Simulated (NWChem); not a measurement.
|  | SMILES | formula | geometry optimised at |
|---|---|---|---|
| A | CNBOC | C2H8BNO | PBE0/def2-SVP |
| B | [Mg] | Mg | none |
| C | N[SiH2]/N=C/[SiH3] | CH8N2Si2 | PBE0/def2-SVP |
| D | CBS | CH5BS | PBE-D3(BJ)/def2-SVP |

Problem. Rank by static isotropic polarisability, lowest first, as NWChem gives it at Hartree-Fock/6-31+G*. Flexible species stand in one conformer each, which need not be the lowest.

Solution. D (42.4 bohr³), A (44.8 bohr³), C (72.2 bohr³), B (81.3 bohr³)
